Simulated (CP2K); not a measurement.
Input and output of a self-consistent single point for TiO2 (I4_1/amd, 6 atoms in the cell) (CP2K).

Method of the run: CP2K with PBE, GPW, DZVP-MOLOPT-PBE-GTH basis, GTH-PBE potentials (POTENTIAL_UZH).

```
TiO2
1.0
    5.55426     0.00000     0.00000
    2.92860     4.71944     0.00000
   -4.24143    -2.35972     2.70034
Ti O
2 4
Direct
  0.00000   0.00000   0.00000
  0.75000   0.25000   0.50000
  0.95715   0.45715   0.50000
  0.20715   0.20715   0.00000
  0.79285   0.79285   0.00000
  0.54285   0.04285   0.50000
```

Reference input (self-consistent single point, DFT PBE, GPW, DZVP-MOLOPT-PBE-GTH basis, GTH-PBE potentials (POTENTIAL_UZH)): CUTOFF = 600 Ry; REL_CUTOFF = 40 Ry; SMEAR/METHOD = FERMI_DIRAC; ELECTRONIC_TEMPERATURE = 580.23 K; KPOINTS/SCHEME = MONKHORST-PACK 8 8 8; GAMMA_CENTERED = T; XC_FUNCTIONAL = PBE; Ti/BASIS_SET = DZVP-MOLOPT-PBE-GTH-q12; Ti/POTENTIAL = GTH-PBE-q12; O/BASIS_SET = DZVP-MOLOPT-PBE-GTH-q6; O/POTENTIAL = GTH-PBE-q6; METHOD = GPW. This run's input differs from it in these lines:

```diff
@@ -39,4 +39,3 @@
     &KPOINTS
-      SCHEME MONKHORST-PACK 8 8 8
-      GAMMA_CENTERED T
+      SCHEME MONKHORST-PACK 5 5 5
     &END KPOINTS
```

Output, abridged:

```
 SCF WAVEFUNCTION OPTIMIZATION

  Step     Update method      Time    Convergence         Total energy    Change
     1 NoMix/Diag. 0.20E+00      -     1.09277855      -180.9987022039 -1.81E+02
     2 Broy./Diag. 0.20E+00      -     0.10949755      -177.3411940510  3.66E+00
     3 Broy./Diag. 0.20E+00      -     0.11629849      -180.0140349050 -2.67E+00
     4 Broy./Diag. 0.20E+00      -     0.05217826      -180.6390724469 -6.25E-01
     5 Broy./Diag. 0.20E+00      -     0.01301462      -180.5775322929  6.15E-02
     6 Broy./Diag. 0.20E+00      -     0.00163719      -180.7661241174 -1.89E-01
   [... 5 lines left out ...]
    12 Broy./Diag. 0.20E+00      -     0.00002154      -180.6496466606  6.21E-04
    13 Broy./Diag. 0.20E+00      -     0.00001853      -180.6496055045  4.12E-05
    14 Broy./Diag. 0.20E+00      -     0.00000912      -180.6498130366 -2.08E-04
    15 Broy./Diag. 0.20E+00      -     0.00000057      -180.6498730036 -6.00E-05
  *** SCF run converged in    15 steps ***

  Overlap energy of the core charge distribution:               0.00000000000006
  Self energy of the core charge distribution:               -379.41886684737688
  Core Hamiltonian energy:                                    101.05783696726191
  Hartree energy:                                             126.38055025700278
  Exchange-correlation energy:                                -28.66939338049286
  Electronic entropic energy:                                  -0.00000000000718
  Fermi energy:                                                 0.22503349554450

  Total energy:                                              -180.64987300361221
  Total energy (extrapolated to T->0):                       -180.64987300360863

                     Mulliken Population Analysis

   [... lines left out ...]

 STRESS| Analytical stress tensor [bar]
 STRESS|                        x                   y                   z
 STRESS|      x       -1.61699008275E+04  -7.97320505101E+02  -5.55480266745E+01
 STRESS|      y       -7.97320505101E+02  -1.51804584607E+04  -3.09044854056E+01
 STRESS|      z       -5.55480266745E+01  -3.09044854056E+01  -1.47599813742E+04
 STRESS| 1/3 Trace                                            -1.53701135541E+04
```

The run converged in 15 iterations. Against the reference run the free energy hardly moves (within 1 meV/atom), the pressure stays at -1.54 GPa, the largest force goes from 0.104 to 0.108 eV/Å and the gap on the mesh goes from 2.041 to 2.017 eV.

The starting cell comes from a database of computed structures (which also holds hypothetical and non-ambient phases and stackings), without a prior relaxation at this level. Its lattice was rescaled by a random factor within 2.5 % of one. Values carry the incompleteness of an atom-centred basis.

Cost on one core of a shared machine: roughly 2 min.
